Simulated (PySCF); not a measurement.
Computed IR spectrum (relative IR intensity) of a molecule C₄H₆N₂. The structure is a stationary point at B3LYP-D3(BJ)/def2-SVP. One conformer was computed; it need not be the lowest. Level of theory: PySCF with B3LYP-D3(BJ)/def2-SVP. Frequencies are harmonic and unscaled.

| ν (cm⁻¹) | relative intensity |
|---|---|
| 66 | 3.0 |
| 144 | 5.4 |
| 230 | 11 |
| 293 | 25 |
| 422 | 8.7 |
| 568 | 2.8 |
| 762 | 19 |
| 824 | 100 |
| 889 | 3.5 |
| 1075 | 11 |
| 1114 | 3.9 |
| 1162 | 6.9 |
| 1323 | 2.7 |
| 1364 | 2.9 |
| 1430 | 11 |
| 1469 | 2.0 |
| 1637 | 13 |
| 1700 | 5.8 |
| 2352 | 13 |
| 2980 | 22 |
| 3032 | 9.7 |

Which molecule gave these data?
A) CC/N=C/C#N
B) C/C=N/CC#N
C) N#C/C=C\CN
D) C1=NCCN=C1

C, N#C/C=C\CN
